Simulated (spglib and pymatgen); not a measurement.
## Pr$_{2}$GaNi$_{2}$ in Immm

Space group Immm (No. 71); a = 4.271 Å, b = 5.420 Å, c = 8.631 Å, α = β = γ = 90.00°

```
atom  site  symmetry       x       y       z
----  ----  --------  ------  ------  ------
Pr      4j       mm2  0.0000  0.5000  0.2002
Ga      2a       mmm  0.0000  0.0000  0.0000
Ni      4h       m2m  0.0000  0.2395  0.5000
```

In the conventional cell, repeated periodically, the Pr atom at (0.0000, 0.5000, 0.2002) of the first cell is removed; no atom relaxes.

**Question.** Which space group has the crystal after this change?

**Answer.** Orthorhombic, point group mm2 (order 4, from 8), Pearson symbol oP9. Sites in one of the equivalent settings:

Space group Pmm2 (No. 25); a = 4.2707 Å, b = 5.4202 Å, c = 8.6314 Å, α = β = γ = 90.00°

| atom | site | symmetry | x | y | z |
|---|---|---|---|---|---|
| Pr | 1b | mm2 | 0.0000 | 0.5000 | 0.7998 |
| Pr | 1c | mm2 | 0.5000 | 0.0000 | 0.7002 |
| Ga | 1a | mm2 | 0.0000 | 0.0000 | 0.0000 |
| Ni | 2h | m.. | 0.5000 | 0.2605 | 0.0000 |
| Pr | 1c | mm2 | 0.5000 | 0.0000 | 0.2998 |
| Ga | 1d | mm2 | 0.5000 | 0.5000 | 0.5000 |
| Ni | 2g | m.. | 0.0000 | 0.2395 | 0.5000 |

Structure: Materials Project mp-1207239, relaxed with DFT. Analysis: spglib and pymatgen, 0.01 Å.
